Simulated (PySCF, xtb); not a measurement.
In(OH)2(NH2) (H4InNO2), SMILES [NH2][In]([OH])[OH].

xtb 6.7.1 with GFN2-xTB at its own geometry gives an orbital gap of 3.04 eV and a dipole moment of 2.35 D.

Geometry: B3LYP-D3(BJ)/def2-SVP. The def2 effective core potentials stand for the cores of In; spin–orbit coupling is left out. One conformer was computed; it need not be the lowest.

Q: What does B3LYP/def2-TZVP (PySCF) give? (An estimate is asked for; the answer gives what the named calculation found.)

A: gap 5.44 eV (levels -7.42 and -1.99 eV), dipole 2.38 D.
